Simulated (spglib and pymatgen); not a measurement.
Space group Pm-3n (No. 223); a = 5.1771 Å, b = 5.1771 Å, c = 5.1771 Å, α = 90.00°, β = 90.00°, γ = 90.00°

```tsv
atom	site	symmetry	x	y	z
Ti	6c	-4m.2	0.0000	0.5000	0.2500
Hg	2a	m-3.	0.0000	0.0000	0.0000
```

The cell is strained by -2 % along [111]; perpendicular directions and fractional coordinates are kept.

Which space group has the crystal after this change?

Trigonal, point group -3m (order 12, from 48), Pearson symbol hR8. Sites in one of the equivalent settings:

Space group R-3c, hexagonal axes (No. 167); a = 7.321 Å, b = 7.321 Å, c = 8.788 Å, α = 90.00°, β = 90.00°, γ = 120.00°

```
atom  site  symmetry       x       y       z
----  ----  --------  ------  ------  ------
Ti     18e        .2  0.2500  0.2500  0.2500
Hg      6b       -3.  0.0000  0.0000  0.0000
```

Coordinates from mp-2354 of the Materials Project (computed, not measured). (spglib and pymatgen; tolerance 0.01 Å.)
